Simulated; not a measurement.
The work function (top / bottom face where they differ) in a series of structures.

Cell A: a slab of TaN (rock salt, Fm-3m) cut along (100), 35 atoms, square cell of 6.25 Å (39.0 Å²), symmetry Cmm2 within 0.02 Å, 10.0 Å thick under 16 Å of vacuum, in-plane vectors held at the crystal's; planes from bottom to top: Ta4N4 × 4 | N | H2; added, foreign or displaced atoms, above the top plane and below the bottom plane: N bound to 5 Ta at 2.18–2.73 Å; NH2 bound through N to 1 Ta at 2.02 Å; partly filled levels (a metallic host or states in the gap) with PBE; spin state with PBE: no moments, k-point mesh 4×4×1.
```xyz
35
Lattice="6.2456 0.0000 0.0000 0.0000 6.2456 0.0000 0.0000 0.0000 25.6155" Properties=species:S:1:pos:R:3 pbc="T T T"
Ta     0.1014     0.1015     8.0959
N      1.5614     1.5614     7.3827
N     -0.0096    -0.0096    10.3087
Ta     1.5614     1.5614    10.1115
Ta     0.0333     0.0334    12.6253
N      1.5614     1.5614    12.3227
N     -0.0257    -0.0257    14.9087
Ta     1.5614     1.5614    14.8069
Ta     0.1020     3.0207     8.0913
N      1.5614     4.6842     7.7767
N     -0.0071     3.1299    10.2828
Ta     1.5614     4.6842    10.0534
Ta    -0.0048     3.1275    12.5730
N      1.5614     4.6842    12.3545
N     -0.0258     3.1486    14.8329
Ta     1.5614     4.6842    14.5193
Ta     3.0208     0.1021     8.0913
N      4.6842     1.5614     7.7764
N      3.1299    -0.0071    10.2828
Ta     4.6842     1.5614    10.0534
Ta     3.1276    -0.0047    12.5730
N      4.6842     1.5614    12.3544
N      3.1486    -0.0258    14.8329
Ta     4.6842     1.5614    14.5197
Ta     3.0214     3.0213     8.0959
N      4.6842     4.6842     8.0243
N      3.1324     3.1324    10.3087
Ta     4.6842     4.6842    10.0939
Ta     3.0895     3.0894    12.6253
N      4.6842     4.6842    12.4206
N      3.1484     3.1485    14.9087
Ta     4.6842     4.6842    14.5556
N      1.5614     1.5614    16.8309
H      2.1521     2.1514    17.4117
H      0.9706     0.9714    17.4117
```

Cell B: a slab of TaN (rock salt, Fm-3m) cut along (100), 38 atoms, square cell of 6.25 Å (39.0 Å²), symmetry Pmm2 within 0.02 Å, 9.6 Å thick under 16 Å of vacuum, in-plane vectors held at the crystal's; planes from bottom to top: Ta4N4 × 4 | N2 | H4; added, foreign or displaced atoms, above the top plane: two times NH2 bound through N to 1 Ta at 2.02 Å; partly filled levels (a metallic host or states in the gap) with PBE; spin state with PBE: run without spin, k-point mesh 4×4×1.
```yaml
crystal:
  lattice:
    - [6.24556, 0.00000, 0.00000]
    - [0.00000, 6.24556, 0.00000]
    - [0.00000, 0.00000, 25.61547]
  atoms:
    - { symbol: Ta, position: [0.00000, 0.00000, 0.31876] }
    - { symbol: N, position: [0.25000, 0.25000, 0.30383] }
    - { symbol: N, position: [0.00000, 0.00000, 0.40289] }
    - { symbol: Ta, position: [0.25000, 0.25000, 0.39639] }
    - { symbol: Ta, position: [0.00000, 0.00000, 0.49428] }
    - { symbol: N, position: [0.25000, 0.25000, 0.48382] }
    - { symbol: N, position: [0.00000, 0.00000, 0.58180] }
    - { symbol: Ta, position: [0.25000, 0.25000, 0.57852] }
    - { symbol: Ta, position: [0.00000, 0.50000, 0.31795] }
    - { symbol: N, position: [0.25000, 0.75000, 0.30347] }
    - { symbol: N, position: [0.00000, 0.50000, 0.40028] }
    - { symbol: Ta, position: [0.25000, 0.75000, 0.39361] }
    - { symbol: Ta, position: [0.00000, 0.50000, 0.48907] }
    - { symbol: N, position: [0.25000, 0.75000, 0.48200] }
    - { symbol: N, position: [0.00000, 0.50000, 0.57446] }
    - { symbol: Ta, position: [0.25000, 0.75000, 0.56608] }
    - { symbol: Ta, position: [0.50000, 0.00000, 0.31795] }
    - { symbol: N, position: [0.75000, 0.25000, 0.30347] }
    - { symbol: N, position: [0.50000, 0.00000, 0.40028] }
    - { symbol: Ta, position: [0.75000, 0.25000, 0.39361] }
    - { symbol: Ta, position: [0.50000, 0.00000, 0.48907] }
    - { symbol: N, position: [0.75000, 0.25000, 0.48200] }
    - { symbol: N, position: [0.50000, 0.00000, 0.57446] }
    - { symbol: Ta, position: [0.75000, 0.25000, 0.56608] }
    - { symbol: Ta, position: [0.50000, 0.50000, 0.31876] }
    - { symbol: N, position: [0.75000, 0.75000, 0.30383] }
    - { symbol: N, position: [0.50000, 0.50000, 0.40289] }
    - { symbol: Ta, position: [0.75000, 0.75000, 0.39639] }
    - { symbol: Ta, position: [0.50000, 0.50000, 0.49428] }
    - { symbol: N, position: [0.75000, 0.75000, 0.48382] }
    - { symbol: N, position: [0.50000, 0.50000, 0.58180] }
    - { symbol: Ta, position: [0.75000, 0.75000, 0.57852] }
    - { symbol: N, position: [0.25000, 0.25000, 0.65730] }
    - { symbol: H, position: [0.34404, 0.34433, 0.68012] }
    - { symbol: H, position: [0.15596, 0.15567, 0.68012] }
    - { symbol: N, position: [0.75000, 0.75000, 0.65730] }
    - { symbol: H, position: [0.84404, 0.84433, 0.68012] }
    - { symbol: H, position: [0.65596, 0.65567, 0.68012] }
```

All numbers come from an electronic-structure code, plane waves with PAW, its PAW set soft_1, cutoff 420 eV, 500 eV for r2SCAN. The structures are at rest with PBE, within the held lattices; other levels are single points on them. Neutral cells; Fermi-Dirac smearing of at most 0.05 eV in the solids, energies taken to zero width. The lattices are those relaxed with PBE, so at other levels the solids can be strained, which adds to the spread. Larger cells are relaxed from a start prepared with the learned potential CHGNet, on a coarser mesh till forces fall under 0.03 eV/Å, which some starts already meet. The structures are the rest points that the relaxations reached, not proven lowest. The runs are scalar-relativistic, without spin-orbit coupling. Values are for these cell sizes. A dispersion term ran beside these levels; it doesn't touch the electrons. Vacuum level less Fermi level; the slabs are metallic.

Q: Give the work function (top / bottom face where they differ) (eV) at the level PBE, cell by cell.

A: 
```json
[
 {"cell": "A", "PBE": "3.07 / 3.42"},
 {"cell": "B", "PBE": "2.72 / 2.99"}
]
```

With PBE the top face's value of A exceeds that of B by 0.35 eV.

Q: How do the other levels compare?

A: 
```csv
system,r2SCAN
A,3.01 / 3.35
B,2.72 / 2.90
```

With r2SCAN the top face's value of A exceeds that of B by 0.29 eV.
